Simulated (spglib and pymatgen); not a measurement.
Space group R3m, hexagonal axes (No. 160); a = 4.2070 Å, b = 4.2070 Å, c = 29.6144 Å, α = 90.00°, β = 90.00°, γ = 120.00°

```tsv
atom	site	symmetry	x	y	z
Ge	3a	3m	0.0000	0.0000	0.4022
Sb	3a	3m	0.0000	0.0000	0.6023
Te	3a	3m	0.0000	0.0000	0.0016
Te	3a	3m	0.0000	0.0000	0.2074
Te	3a	3m	0.0000	0.0000	0.7865
```

Task: Generate every atomic position in the conventional cell.

Result: 15 atoms, in fractional coordinates:

| atom | x | y | z |
|---|---|---|---|
| Ge | 0.0000 | 0.0000 | 0.4022 |
| Ge | 0.3333 | 0.6667 | 0.0689 |
| Ge | 0.6667 | 0.3333 | 0.7355 |
| Sb | 0.0000 | 0.0000 | 0.6023 |
| Sb | 0.3333 | 0.6667 | 0.2690 |
| Sb | 0.6667 | 0.3333 | 0.9356 |
| Te | 0.0000 | 0.0000 | 0.0016 |
| Te | 0.3333 | 0.6667 | 0.6683 |
| Te | 0.6667 | 0.3333 | 0.3349 |
| Te | 0.0000 | 0.0000 | 0.2074 |
| Te | 0.3333 | 0.6667 | 0.8741 |
| Te | 0.6667 | 0.3333 | 0.5407 |
| Te | 0.0000 | 0.0000 | 0.7865 |
| Te | 0.3333 | 0.6667 | 0.4532 |
| Te | 0.6667 | 0.3333 | 0.1198 |

Structure: Materials Project mp-1224339, relaxed with DFT. Worked out with spglib and pymatgen to 0.01 Å.
